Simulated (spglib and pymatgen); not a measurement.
**TmFe5P3 in Pnma**

Space group Pnma (No. 62); a = 11.7424 Å, b = 3.6307 Å, c = 10.2245 Å, α = 90.00°, β = 90.00°, γ = 90.00°

| atom | site | symmetry | x | y | z |
|---|---|---|---|---|---|
| Tm | 4c | .m. | 0.2048 | 0.2500 | 0.9187 |
| Fe | 4c | .m. | 0.0124 | 0.7500 | 0.2931 |
| Fe | 4c | .m. | 0.4899 | 0.2500 | 0.4055 |
| Fe | 4c | .m. | 0.1762 | 0.2500 | 0.2194 |
| Fe | 4c | .m. | 0.2001 | 0.2500 | 0.6227 |
| Fe | 4c | .m. | 0.4328 | 0.2500 | 0.0367 |
| P | 4c | .m. | 0.1136 | 0.2500 | 0.4213 |
| P | 4c | .m. | 0.3705 | 0.2500 | 0.2343 |
| P | 4c | .m. | 0.1054 | 0.7500 | 0.1008 |

### Question
How many optical modes are there at Γ, of which symmetry, and which show in IR and Raman spectra?

### Answer
Point group mmm, 36 atoms in the primitive cell, 108 modes. Γ = 18Ag + 9B1g + 18B2g + 9B3g + 9Au + 18B1u + 9B2u + 18B3u. Acoustic: B1u + B2u + B3u. IR active: 17B1u + 8B2u + 17B3u. Raman active: 18Ag + 9B1g + 18B2g + 9B3g. Silent: 9Au. (Labels as in phonopy's character tables, standard setting.)

The structure is the DFT-relaxed one (GGA, GGA+U or r2SCAN) of Materials Project entry mp-1201193. Analysis: spglib and pymatgen, 0.01 Å.
